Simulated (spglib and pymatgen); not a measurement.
HoGaAg: one structure

HoGaAg: monoclinic, a = 10.4162 Å, b = 4.4877 Å, c = 7.0972 Å, α = 90.00°, β = 131.84°, γ = 90.00°.

### Question
Give the spacings of the planes (213) and (-2 3 0) and the angle between them.

### Answer
d(213) = 1.257 Å, d(-2 3 0) = 1.396 Å, angle between normals 91.5°; both lie in the zone [-9 -6 8].

### Question
Give the spacings of the planes (1 -1 0) and (103) and the angle between them.

### Answer
d(1 -1 0) = 3.885 Å, d(103) = 1.514 Å, angle between normals 67.4°; both lie in the zone [-3 -3 1].

### Question
Give the spacings of the planes (312) and (-2 1 3) and the angle between them.

### Answer
d(312) = 1.364 Å, d(-2 1 3) = 2.029 Å, angle between normals 47.1°; both lie in the zone [1 -13 5].

Coordinates from mp-1223950 of the Materials Project (computed, not measured). Analysis: spglib and pymatgen, 0.01 Å.
